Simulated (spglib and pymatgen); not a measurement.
Space group Pm-3m (No. 221); a = b = c = 3.907 Å, α = β = γ = 90.00°

| atom | site | symmetry | x | y | z |
|---|---|---|---|---|---|
| Mn | 3c | 4/mm.m | 0.0000 | 0.5000 | 0.5000 |
| Ir | 1a | m-3m | 0.0000 | 0.0000 | 0.0000 |
| N | 1b | m-3m | 0.5000 | 0.5000 | 0.5000 |

Problem. Expand the sites to the full conventional cell.

Solution. 5 atoms, in fractional coordinates:

```json
[
 {"atom": "Mn", "x": "0.0000", "y": "0.5000", "z": "0.5000"},
 {"atom": "Mn", "x": "0.5000", "y": "0.0000", "z": "0.5000"},
 {"atom": "Mn", "x": "0.5000", "y": "0.5000", "z": "0.0000"},
 {"atom": "Ir", "x": "0.0000", "y": "0.0000", "z": "0.0000"},
 {"atom": "N", "x": "0.5000", "y": "0.5000", "z": "0.5000"}
]
```

Coordinates from mp-22502 of the Materials Project (computed, not measured). Worked out with spglib and pymatgen to 0.01 Å.
